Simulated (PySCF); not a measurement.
Gas-phase reaction: Si2N + O2 → Si2O2 + N

Computed with PySCF and rigid-rotor harmonic-oscillator thermochemistry at 1 bar. † marks an energy on the PBE0/def2-TZVP geometry and frequencies; other levels use their own. Open shells (unrestricted): Si2N (multiplicity 2), O2 (multiplicity 3), N (multiplicity 4); the rest are closed-shell singlets. Spin-orbit splitting is ignored; it lowers the true energy and changes the entropy of Si2N. Si2O2: computed as isolated molecules; such fragments, hydroxides, amides, oligomers or adducts are transient or little studied in the gas.

BLYP/def2-TZVP† gives ΔH°(298 K) = -209 kJ.

Question: What do PBE0/def2-QZVP†, M06-2X/def2-TZVP†, PBE/def2-SVP give?

Answer: PBE0/def2-QZVP†: -279 kJ; M06-2X/def2-TZVP†: -332 kJ; PBE/def2-SVP: -157 kJ. For scale, ΔH°(298 K) is -209 kJ at this level, -331 kJ at ωB97M-V/def2-TZVP†, and runs from -332 to -157 kJ over the 14 levels computed.
